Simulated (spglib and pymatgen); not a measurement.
```cif
data_La16O56Zr16
_chemical_formula_sum 'La16 Zr16 O56'
_space_group_name_H-M_alt 'Fd-3m :1'
_space_group_IT_number 227
_space_group_name_Hall 'F 4d 2 3 -1d'
_cell_length_a 10.80702
_cell_length_b 10.80702
_cell_length_c 10.80702
_cell_angle_alpha 90.000
_cell_angle_beta 90.000
_cell_angle_gamma 90.000
loop_
_atom_site_label
_atom_site_type_symbol
_atom_site_symmetry_multiplicity
_atom_site_Wyckoff_symbol
_atom_site_fract_x
_atom_site_fract_y
_atom_site_fract_z
_atom_site_occupancy
La1 La 16 c 0.12500 0.12500 0.12500 1
Zr1 Zr 16 d 0.62500 0.62500 0.62500 1
O1 O 8 a 0.00000 0.00000 0.00000 1
O2 O 48 f 0.00000 0.00000 0.29309 1
```

Compute the powder pattern for neutron radiation (λ = 1.5401 Å).

Simulated powder pattern, neutron, λ = 1.5401 Å (kinematic, ideal powder, no thermal factors, coherent scattering alone; the 30 strongest lines at most, above 1 %, up to 2θ = 90°):

```json
[
 {"2θ (°)": "27.34", "d (Å)": "3.258", "I/Imax (%)": "3.3", "hkl": "(311)"},
 {"2θ (°)": "28.58", "d (Å)": "3.120", "I/Imax (%)": "46", "hkl": "(222)"},
 {"2θ (°)": "36.19", "d (Å)": "2.479", "I/Imax (%)": "21", "hkl": "(331)"},
 {"2θ (°)": "40.86", "d (Å)": "2.206", "I/Imax (%)": "5.6", "hkl": "(422)"},
 {"2θ (°)": "43.46", "d (Å)": "2.080", "I/Imax (%)": "16", "hkl": "(333)+(511)"},
 {"2θ (°)": "47.54", "d (Å)": "1.910", "I/Imax (%)": "100", "hkl": "(440)"},
 {"2θ (°)": "53.57", "d (Å)": "1.709", "I/Imax (%)": "3.1", "hkl": "(620)"},
 {"2θ (°)": "55.71", "d (Å)": "1.648", "I/Imax (%)": "2.1", "hkl": "(533)"},
 {"2θ (°)": "56.41", "d (Å)": "1.629", "I/Imax (%)": "41", "hkl": "(622)"},
 {"2θ (°)": "59.16", "d (Å)": "1.560", "I/Imax (%)": "1.0", "hkl": "(444)"},
 {"2θ (°)": "61.18", "d (Å)": "1.513", "I/Imax (%)": "9.3", "hkl": "(551)+(711)"},
 {"2θ (°)": "66.37", "d (Å)": "1.407", "I/Imax (%)": "16", "hkl": "(731)+(553)"},
 {"2θ (°)": "69.51", "d (Å)": "1.351", "I/Imax (%)": "23", "hkl": "(800)"},
 {"2θ (°)": "71.36", "d (Å)": "1.320", "I/Imax (%)": "19", "hkl": "(733)"},
 {"2θ (°)": "74.40", "d (Å)": "1.274", "I/Imax (%)": "17", "hkl": "(822)+(660)"},
 {"2θ (°)": "76.21", "d (Å)": "1.248", "I/Imax (%)": "4.2", "hkl": "(555)+(751)"},
 {"2θ (°)": "76.81", "d (Å)": "1.240", "I/Imax (%)": "27", "hkl": "(662)"},
 {"2θ (°)": "79.18", "d (Å)": "1.208", "I/Imax (%)": "5.7", "hkl": "(840)"},
 {"2θ (°)": "80.96", "d (Å)": "1.186", "I/Imax (%)": "6.9", "hkl": "(753)+(911)"},
 {"2θ (°)": "83.89", "d (Å)": "1.152", "I/Imax (%)": "4.0", "hkl": "(664)"},
 {"2θ (°)": "88.56", "d (Å)": "1.103", "I/Imax (%)": "41", "hkl": "(844)"}
]
```

The structure is the DFT-relaxed one (GGA, GGA+U or r2SCAN) of Materials Project entry mp-4974. Worked out with spglib and pymatgen to 0.01 Å.
